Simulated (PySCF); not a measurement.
Gas-phase reaction: H3SiOH + HCOOH = CH3Si(OH)3

Energies from PySCF, thermal terms from the rigid-rotor harmonic-oscillator model, ideal gas at 1 bar. † marks an energy on the PBE0/def2-TZVP geometry and frequencies. CCSD(T) freezes the core. All species are closed-shell singlets. B3LYP is the form with VWN-RPA correlation. H3SiOH, CH3Si(OH)3: computed as isolated molecules; such fragments, hydroxides, amides, oligomers or adducts are transient or little studied in the gas. CCSD(T) isn't extrapolated to the basis-set limit.

ωB97M-V/def2-TZVP† gives ΔH°(298 K) = -383 kJ.

Task: What do r2SCAN/def2-TZVP†, B3LYP/def2-TZVP†, CCSD(T)/def2-SVP† give?

Result: r2SCAN/def2-TZVP†: -378 kJ; B3LYP/def2-TZVP†: -348 kJ; CCSD(T)/def2-SVP†: -308 kJ. For scale, ΔH°(298 K) is -383 kJ at this level, -372 kJ at ωB97X-V/def2-TZVP†, and runs from -399 to -233 kJ over the 19 levels computed.
